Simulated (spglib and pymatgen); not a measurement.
**Zr(FeGe)6 in P6/mmm**

Space group P6/mmm (No. 191); a = b = 5.062 Å, c = 8.165 Å, α = β = 90.00°, γ = 120.00°

```json
[
 {"atom": "Zr", "site": "1a", "symmetry": "6/mmm", "x": "0.0000", "y": "0.0000", "z": "0.0000"},
 {"atom": "Fe", "site": "6i", "symmetry": "2mm", "x": "0.5000", "y": "0.5000", "z": "0.2496"},
 {"atom": "Ge", "site": "2c", "symmetry": "-6m2", "x": "0.3333", "y": "0.6667", "z": "0.0000"},
 {"atom": "Ge", "site": "2e", "symmetry": "6mm", "x": "0.0000", "y": "0.0000", "z": "0.3430"},
 {"atom": "Ge", "site": "2d", "symmetry": "-6m2", "x": "0.3333", "y": "0.6667", "z": "0.5000"}
]
```

Problem. List all atoms of the conventional cell.

Solution. 13 atoms, in fractional coordinates:

| atom | x | y | z |
|---|---|---|---|
| Zr | 0.0000 | 0.0000 | 0.0000 |
| Fe | 0.0000 | 0.5000 | 0.2496 |
| Fe | 0.0000 | 0.5000 | 0.7504 |
| Fe | 0.5000 | 0.0000 | 0.2496 |
| Fe | 0.5000 | 0.0000 | 0.7504 |
| Fe | 0.5000 | 0.5000 | 0.2496 |
| Fe | 0.5000 | 0.5000 | 0.7504 |
| Ge | 0.3333 | 0.6667 | 0.0000 |
| Ge | 0.6667 | 0.3333 | 0.0000 |
| Ge | 0.0000 | 0.0000 | 0.3430 |
| Ge | 0.0000 | 0.0000 | 0.6570 |
| Ge | 0.3333 | 0.6667 | 0.5000 |
| Ge | 0.6667 | 0.3333 | 0.5000 |

Coordinates from mp-981356 of the Materials Project (computed, not measured). Worked out with spglib and pymatgen to 0.01 Å.
